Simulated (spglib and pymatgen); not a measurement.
```cif
data_Al6LaNd
_chemical_formula_sum 'La1 Nd1 Al6'
_space_group_name_H-M_alt 'P-6m2'
_space_group_IT_number 187
_space_group_name_Hall 'P -6 2'
_cell_length_a 6.60266
_cell_length_b 6.60266
_cell_length_c 4.61043
_cell_angle_alpha 90.000
_cell_angle_beta 90.000
_cell_angle_gamma 120.000
loop_
_atom_site_label
_atom_site_type_symbol
_atom_site_symmetry_multiplicity
_atom_site_Wyckoff_symbol
_atom_site_fract_x
_atom_site_fract_y
_atom_site_fract_z
_atom_site_occupancy
La1 La 1 a 0.00000 0.00000 0.00000 1
Nd1 Nd 1 d 0.33333 0.66667 0.50000 1
Al1 Al 3 j 0.52857 0.05714 0.00000 1
Al2 Al 3 k 0.39312 0.19656 0.50000 1
```

Q: Decompose the zone-centre vibrations into irreducible representations and say which are IR or Raman active.

A: Point group -6m2, 8 atoms in the primitive cell, 24 modes. Γ = 2A1' + 2A2' + 6E' + 4A2'' + 2E''. Acoustic: E' + A2''. IR active: 5E' + 3A2''. Raman active: 2A1' + 5E' + 2E''. Silent: 2A2'. (Labels as in phonopy's character tables, standard setting.)

Q: State what symmetry allows for the dielectric, piezoelectric and elastic tensors.

A: 
- Point group = -6m2
- Centre of inversion = no
- Chiral (Sohncke) group = no
- Spontaneous polarisation = forbidden
- Dielectric tensor = 2 independent; non-zero ε11, ε22, ε33
- Piezoelectric tensor = 1 independent; non-zero d16, d21, d22
- Elastic tensor = 5 independent; non-zero C11, C12, C13, C22, C23, C33, C44, C55, C66

(Cartesian frame: a along x, b in the xy plane; Voigt indices.)

Coordinates from mp-1222797 of the Materials Project (computed, not measured). By spglib and pymatgen, symprec 0.01 Å.
